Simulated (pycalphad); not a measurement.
Computed with pycalphad from the COST 507 light-alloy database (1999), at 1 atm. The data set is of 1999 and partly superseded. Phase fractions are per mole of atoms.

Compare equilibrium and Scheil-Gulliver solidification of Al-6.72Sn-0.3Zn (at.%).

Both start at the liquidus, 625 °C. In full equilibrium the last liquid goes at 227 °C (range 398 K), and at 227 °C the alloy holds fcc + bct (Sn). With no diffusion in the solid (Scheil-Gulliver, steps of 2 K) the liquid lasts to an invariant point at 197 °C (range 428 K), where the last 0.01 of it freezes; the solid then holds fcc 0.93, bct (Sn) 0.07, hcp (Zn) under 0.01.

```csv
"last step ahead of the change, T (°C)",liquid left there,liquid composition there (at.%),solids forming below it
625,1.00,"6.7 Sn, 0.30 Zn",fcc
226,0.07,"96.2 Sn, 2.0 Zn",bct (Sn) + fcc
197,0.01,"85.4 Sn, 13.4 Zn",bct (Sn) + fcc + hcp (Zn)
```
Solids once formed stay as they are in this model, so peritectic reactions do not proceed; the changes are located to one step.
